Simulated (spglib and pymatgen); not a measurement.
Space group Pmn2₁ (No. 31); a = 8.245 Å, b = 7.309 Å, c = 6.982 Å, α = 90.00°, β = 90.00°, γ = 90.00°

| atom | site | symmetry | x | y | z |
|---|---|---|---|---|---|
| Mn | 2a | m.. | 0.0000 | 0.3534 | 0.5083 |
| Ag | 4b | 1 | 0.2540 | 0.1755 | 0.0181 |
| Ge | 2a | m.. | 0.5000 | 0.3349 | 0.4983 |
| Se | 2a | m.. | 0.0000 | 0.3588 | 0.8712 |
| Se | 4b | 1 | 0.2554 | 0.1748 | 0.3966 |
| Se | 2a | m.. | 0.0000 | 0.6607 | 0.3454 |

Question: Do the factor-group analysis of the Γ-point phonons.

Answer: Point group mm2, 16 atoms in the primitive cell, 48 modes. Γ = 14A1 + 10A2 + 10B1 + 14B2. Acoustic: A1 + B1 + B2. IR active: 13A1 + 9B1 + 13B2. Raman active: 13A1 + 10A2 + 9B1 + 13B2. Silent: none. (Labels as in phonopy's character tables, standard setting.)

Question: Which tensor components does the point group allow?

Answer: 
| Item | Result |
|---|---|
| Point group | mm2 |
| Centre of inversion | no |
| Chiral (Sohncke) group | no |
| Spontaneous polarisation | allowed, components z |
| Dielectric tensor | 3 independent; non-zero ε11, ε22, ε33 |
| Piezoelectric tensor | 5 independent; non-zero d15, d24, d31, d32, d33 |
| Elastic tensor | 9 independent; non-zero C11, C12, C13, C22, C23, C33, C44, C55, C66 |

(Cartesian frame: a along x, b in the xy plane; Voigt indices.)

Coordinates from mp-1211361 of the Materials Project (computed, not measured). (spglib and pymatgen; tolerance 0.01 Å.)
